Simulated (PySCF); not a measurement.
Gas-phase reaction: SnF2 + 2 H ⇌ SnH2F2

Computed with PySCF and rigid-rotor harmonic-oscillator thermochemistry at 1 bar. † marks an energy on the PBE0/def2-TZVP geometry and frequencies; other levels use their own. MP2 freezes the core. Open shells (unrestricted): H (multiplicity 2); the rest are closed-shell singlets. Sn: scalar-relativistic def2 core potential, no spin-orbit coupling. SnH2F2: computed as isolated molecules; such fragments, hydroxides, amides, oligomers or adducts are transient or little studied in the gas. MP2 isn't extrapolated to the basis-set limit.

MP2/def2-TZVPP† gives ΔH°(298 K) = -363 kJ.

**Question.** What do BLYP/def2-TZVP†, r2SCAN/def2-TZVP†, PBE/def2-SVP give?

**Answer.** BLYP/def2-TZVP†: -347 kJ; r2SCAN/def2-TZVP†: -382 kJ; PBE/def2-SVP: -356 kJ. For scale, ΔH°(298 K) is -363 kJ at this level, -389 kJ at ωB97M-V/def2-TZVP†, and runs from -422 to -304 kJ over the 18 levels computed.
